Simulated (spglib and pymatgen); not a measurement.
Simulated powder pattern, Cu Kα, λ = 1.54184 Å (kinematic, ideal powder, no thermal factors, no anomalous dispersion; the 14 strongest lines at most, above 1 %, up to 2θ = 90°):

```csv
2θ (°),I/Imax (%)
13.23,100
26.63,12
29.87,15
34.20,44
41.63,40
44.99,23
47.11,18
52.06,26
53.05,7.4
65.52,7.6
73.57,8.1
76.03,8.9
80.69,12
88.32,12
```

Q: To which candidate does the pattern belong?
A. K(IrO2)4, I4/m (No. 87), a = b = 10.0881 Å, c = 3.2134 Å, α = β = γ = 90.00°
B. K4IrO4, C2/m (No. 12), a = 9.1135 Å, b = 6.3249 Å, c = 6.1524 Å, α = γ = 90.00°, β = 105.45°
C. K2As2Pd, Cmcm (No. 63), a = 6.5180 Å, b = 14.4708 Å, c = 6.0030 Å, α = β = γ = 90.00°
D. K(AsIr)2, I4/mmm (No. 139), a = b = 4.0295 Å, c = 13.3889 Å, α = β = γ = 90.00°

A: D, K(AsIr)2, I4/mmm (No. 139), a = b = 4.0295 Å, c = 13.3889 Å, α = β = γ = 90.00°

Other candidates: K(IrO2)4, DFT-relaxed, Materials Project mp-1103777; K2As2Pd, DFT-relaxed, Materials Project mp-8147; K4IrO4, DFT-relaxed, Materials Project mp-8429.

Structure: Materials Project mp-1206406, relaxed with DFT. Analysis: spglib and pymatgen, 0.01 Å.
